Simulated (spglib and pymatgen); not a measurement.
## Ti₃Pd in Pm-3n

```cif
data_Pd2Ti6
_chemical_formula_sum 'Ti6 Pd2'
_space_group_name_H-M_alt 'Pm-3n'
_space_group_IT_number 223
_space_group_name_Hall '-P 4n 2 3'
_cell_length_a 5.05784
_cell_length_b 5.05784
_cell_length_c 5.05784
_cell_angle_alpha 90.000
_cell_angle_beta 90.000
_cell_angle_gamma 90.000
loop_
_atom_site_label
_atom_site_type_symbol
_atom_site_symmetry_multiplicity
_atom_site_Wyckoff_symbol
_atom_site_fract_x
_atom_site_fract_y
_atom_site_fract_z
_atom_site_occupancy
Ti1 Ti 6 c 0.00000 0.50000 0.25000 1
Pd1 Pd 2 a 0.00000 0.00000 0.00000 1
```

Describe the stacking of atomic layers parallel to (211) and the surface mesh of an ideal cut.

Surface mesh 7.153 Å × 8.760 Å, angle 90.0°, area 62.66 Å². The stacking repeats (up to a lateral shift) every 2.065 Å. Layers (atoms within 0.1 Å grouped), per mesh:

| layer | height (Å) | atoms | gap to next (Å) |
|---|---|---|---|
| 1 | 0.00 | Ti2 | 0.52 |
| 2 | 0.52 | Pd2 Ti2 | 0.52 |
| 3 | 1.03 | Ti2 | 1.03 |

Structure: Materials Project mp-1079796, relaxed with DFT. Worked out with spglib and pymatgen to 0.01 Å.
